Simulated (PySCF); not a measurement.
PySCF job for Al(F)2(NMe2) (C₂H₆AlF₂N), SMILES C[N](C)[Al]([F])[F], IEF-PCM-B3LYP/def2-SVP. Coordinates come from a B3LYP-D3(BJ)/def2-SVP optimisation. The structure was generated by enumeration; whether it is a known compound was not checked. The values are those of a single conformer.

```python
import numpy as np
from pyscf import gto, scf, dft
from pyscf.solvent import pcm

mol = gto.M(
    atom='''
    Al   -0.00000000   -0.00000000   -0.79438334
    F     0.00000000    1.42994411   -1.63259644
    F    -0.00000000   -1.42994412   -1.63259642
    N     0.00000000    0.00000000    0.96596371
    C     0.00000000    1.21697526    1.75727346
    C    -0.00000000   -1.21697525    1.75727348
    H    -0.89121190    1.27923528    2.41294914
    H     0.89121190    1.27923527    2.41294914
    H     0.00000000    2.10482934    1.10644746
    H     0.89121190   -1.27923527    2.41294916
    H    -0.89121190   -1.27923526    2.41294916
    H    -0.00000000   -2.10482932    1.10644747
    ''',
    basis='def2-SVP',
    charge=0,
    spin=0,
    max_memory=1600,
    verbose=3,
)
mf = dft.RKS(mol, xc='b3lyp').density_fit(auxbasis='def2-universal-jkfit')
mf.grids.level = 3
mf.conv_tol = 1e-9
mf.max_cycle = 100
mf.kernel()
res = {}
for name, eps in {'water': 78.355, 'acetone': 20.493, 'benzene': 2.2706}.items():
    s = mf.PCM()
    s.with_solvent.method, s.with_solvent.eps, s.with_solvent.lebedev_order = 'IEF-PCM', eps, 29
    s.kernel(mf.make_rdm1())
    res[name] = (s.e_tot, eps, s.dip_moment(), s.mo_energy, s.converged)
    print(f'{name}: electrostatic solvation free energy {(s.e_tot - mf.e_tot) * 627.509474:.3f} kcal/mol')
```

Output:

```
converged SCF energy = -576.55128310489

WARN: PCM is an experimental feature. It is still in testing.
Features and APIs may be changed in the future.

converged SCF energy = -576.56094340247
Dipole moment(X, Y, Z, Debye):  0.00000,  0.00000,  2.50134
water: electrostatic solvation free energy -6.062 kcal/mol

WARN: PCM is an experimental feature. It is still in testing.
Features and APIs may be changed in the future.

converged SCF energy = -576.560407537365
Dipole moment(X, Y, Z, Debye): -0.00000,  0.00000,  2.49533
acetone: electrostatic solvation free energy -5.726 kcal/mol

WARN: PCM is an experimental feature. It is still in testing.
Features and APIs may be changed in the future.

converged SCF energy = -576.555725927248
Dipole moment(X, Y, Z, Debye):  0.00000,  0.00000,  2.41812
benzene: electrostatic solvation free energy -2.788 kcal/mol
```

Self-consistency was reached.

Cost: roughly 70 core-seconds.
